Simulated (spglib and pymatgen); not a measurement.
# DySiNi: a form to analyse

```cif
data_Dy4Ni4Si4
_chemical_formula_sum 'Dy4 Si4 Ni4'
_space_group_name_H-M_alt 'Pnma'
_space_group_IT_number 62
_space_group_name_Hall '-P 2ac 2n'
_cell_length_a 6.85210
_cell_length_b 4.13959
_cell_length_c 7.10999
_cell_angle_alpha 90.000
_cell_angle_beta 90.000
_cell_angle_gamma 90.000
loop_
_atom_site_label
_atom_site_type_symbol
_atom_site_symmetry_multiplicity
_atom_site_Wyckoff_symbol
_atom_site_fract_x
_atom_site_fract_y
_atom_site_fract_z
_atom_site_occupancy
Dy1 Dy 4 c 0.49021 0.25000 0.20157 1
Si1 Si 4 c 0.19183 0.75000 0.08907 1
Ni1 Ni 4 c 0.18433 0.25000 0.91947 1
```

### Question
Compute the powder pattern for Mo Kα radiation (λ = 0.71073 Å).

### Answer
Simulated powder pattern, Mo Kα, λ = 0.71073 Å (kinematic, ideal powder, no thermal factors, no anomalous dispersion; the 30 strongest lines at most, above 1 %, up to 2θ = 45°):

```json
[
 {"2θ (°)": "11.40", "d (Å)": "3.577", "I/Imax (%)": "40", "hkl": "(011)"},
 {"2θ (°)": "11.47", "d (Å)": "3.555", "I/Imax (%)": "12", "hkl": "(002)"},
 {"2θ (°)": "11.91", "d (Å)": "3.426", "I/Imax (%)": "14", "hkl": "(200)"},
 {"2θ (°)": "16.28", "d (Å)": "2.510", "I/Imax (%)": "46", "hkl": "(112)"},
 {"2θ (°)": "16.51", "d (Å)": "2.474", "I/Imax (%)": "100", "hkl": "(211)"},
 {"2θ (°)": "16.56", "d (Å)": "2.467", "I/Imax (%)": "39", "hkl": "(202)"},
 {"2θ (°)": "18.26", "d (Å)": "2.240", "I/Imax (%)": "18", "hkl": "(103)"},
 {"2θ (°)": "18.81", "d (Å)": "2.175", "I/Imax (%)": "15", "hkl": "(301)"},
 {"2θ (°)": "19.77", "d (Å)": "2.070", "I/Imax (%)": "29", "hkl": "(020)"},
 {"2θ (°)": "19.90", "d (Å)": "2.057", "I/Imax (%)": "32", "hkl": "(013)"},
 {"2θ (°)": "23.95", "d (Å)": "1.713", "I/Imax (%)": "6.4", "hkl": "(400)"},
 {"2θ (°)": "24.96", "d (Å)": "1.645", "I/Imax (%)": "7.4", "hkl": "(303)"},
 {"2θ (°)": "25.85", "d (Å)": "1.589", "I/Imax (%)": "12", "hkl": "(114)"},
 {"2θ (°)": "25.90", "d (Å)": "1.586", "I/Imax (%)": "22", "hkl": "(222)"},
 {"2θ (°)": "26.59", "d (Å)": "1.545", "I/Imax (%)": "18", "hkl": "(411)"},
 {"2θ (°)": "26.63", "d (Å)": "1.543", "I/Imax (%)": "6.6", "hkl": "(402)"},
 {"2θ (°)": "27.04", "d (Å)": "1.520", "I/Imax (%)": "12", "hkl": "(123)"},
 {"2θ (°)": "27.42", "d (Å)": "1.499", "I/Imax (%)": "10", "hkl": "(321)"},
 {"2θ (°)": "29.57", "d (Å)": "1.392", "I/Imax (%)": "10", "hkl": "(105)"},
 {"2θ (°)": "31.03", "d (Å)": "1.329", "I/Imax (%)": "24", "hkl": "(314)"},
 {"2θ (°)": "31.24", "d (Å)": "1.320", "I/Imax (%)": "5.8", "hkl": "(420)+(115)"},
 {"2θ (°)": "32.04", "d (Å)": "1.288", "I/Imax (%)": "6.9", "hkl": "(323)"},
 {"2θ (°)": "32.65", "d (Å)": "1.264", "I/Imax (%)": "6.1", "hkl": "(132)"},
 {"2θ (°)": "32.77", "d (Å)": "1.260", "I/Imax (%)": "14", "hkl": "(231)"},
 {"2θ (°)": "33.39", "d (Å)": "1.237", "I/Imax (%)": "6.5", "hkl": "(422)"},
 {"2θ (°)": "33.82", "d (Å)": "1.222", "I/Imax (%)": "9.1", "hkl": "(512)"},
 {"2θ (°)": "34.68", "d (Å)": "1.192", "I/Imax (%)": "5.9", "hkl": "(033)"},
 {"2θ (°)": "35.83", "d (Å)": "1.155", "I/Imax (%)": "11", "hkl": "(125)"},
 {"2θ (°)": "36.87", "d (Å)": "1.124", "I/Imax (%)": "6.8", "hkl": "(116)"},
 {"2θ (°)": "42.35", "d (Å)": "0.984", "I/Imax (%)": "8.2", "hkl": "(334)"}
]
```

Coordinates from mp-1212898 of the Materials Project (computed, not measured). (spglib and pymatgen; tolerance 0.01 Å.)
